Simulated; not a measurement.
A self-consistent single point of GaN (F-43m, 2 atoms in the cell) with the unnamed code.

Level of theory: PBEsol, default PAW files made with PBE (plane waves; the unnamed code).

```
GaN
1.0
    0.00000     2.27806     2.27806
    2.27806     0.00000     2.27806
    2.27806     2.27806     0.00000
Ga N
1 1
Direct
  0.00000   0.00000   0.00000
  0.75000   0.75000   0.75000
```

Reference input (self-consistent single point, DFT, PBE, plane waves, default PAW files): kpoints.mp_grid.grid = 6 6 6; hamiltonian.xc = pbe; hamiltonian.pseudopotentials = {kind: paw} (the program's default PAW files); scf.occupations.method = fixed. This run's input differs from it in these lines:

Input for the unnamed code:
```diff
@@ -11,3 +11,3 @@
 hamiltonian:
-  xc: pbe
+  xc: pbesol
   pseudopotentials: { kind: paw }
```

The program printed (abridged):

```
SCF iter   1: F=—  HF=-4122.820424 eV  |F-HF|=—  |Δ(HF+E_count)|=         —  Δρ=1.21e-2  dr2=3.41e-2  ethr=1.77e-3  ⟨swp⟩=4.3  Hψ=952  notcnv=0  defer=23
all-band conjugate gradients solve this SCF's bands
preconditioner: auto → none
SCF iter   2: F=—  HF=-4122.812802 eV  |F-HF|=—  |Δ(HF+E_count)|=   7.62e-3  Δρ=5.60e-3  dr2=6.85e-3  ethr=1.90e-4  ⟨swp⟩=2.1  Hψ=414  notcnv=0  defer=30
SCF iter   3: F=—  HF=-4122.810836 eV  |F-HF|=—  |Δ(HF+E_count)|=   1.97e-3  Δρ=5.71e-4  dr2=4.83e-5  ethr=3.81e-5  ⟨swp⟩=2.0  Hψ=286  notcnv=0  defer=30
SCF iter   4: F=—  HF=-4122.810832 eV  |F-HF|=—  |Δ(HF+E_count)|=   4.25e-6  Δρ=2.99e-4  dr2=9.40e-6  ethr=2.68e-7  ⟨swp⟩=2.2  Hψ=346  notcnv=0  defer=2
SCF iter   5: F=—  HF=-4122.810835 eV  |F-HF|=—  |Δ(HF+E_count)|=   2.95e-6  Δρ=3.77e-5  dr2=1.12e-7  ethr=5.22e-8  ⟨swp⟩=2.3  Hψ=356  notcnv=0  defer=2
SCF iter   6: F=-4122.810835 eV  HF=-4122.810835 eV  |F-HF|=1.81e-9  |Δ(HF+E_count)|=   1.67e-7  Δρ=3.49e-6  dr2=1.05e-9  ethr=5.56e-10  ⟨swp⟩=6.2  Hψ=1035  notcnv=0
SCF 1 converged in 6 iterations: F = -4122.810835 eV  dr2 = 1.05e-9
Free energy (F): -4122.810835 eV
Internal energy: -4122.810835 eV  (E = F + TS)
E sigma→0 (E₀):  -4122.810835 eV
Fermi energy:    9.028996 eV
--- Forces (eV/Å), atoms counted from 1 ---
  atom   1  Ga    -0.00000000     0.00000000    -0.00000000
  atom   2  N      0.00000000    -0.00000000     0.00000000
--- Stress (GPa, compression-positive) ---
       -6.715264       0.000000      -0.000000
        0.000000      -6.715264       0.000000
       -0.000000       0.000000      -6.715264
  P = ⅓ Tr σ = -6.7153 GPa (-67.153 kbar)
  The stress holds the Pulay correction. Without it, at fixed plane waves, as pw.x and ABINIT print it: P = -7.2122 GPa
```

The run converged in 6 iterations. Against the reference run the pressure goes from -0.91 to -6.72 GPa and the gap on the mesh goes from 1.506 to 1.456 eV.

The starting cell comes from a database of computed structures (which also holds hypothetical and non-ambient phases and stackings), without a prior relaxation at this level. Its lattice was rescaled by a random factor within 2.5 % of one. With a pressure of about -7 GPa the cell is away from its equilibrium volume at this level. The unnamed code's pressure includes its estimate of the finite-basis (Pulay) stress.
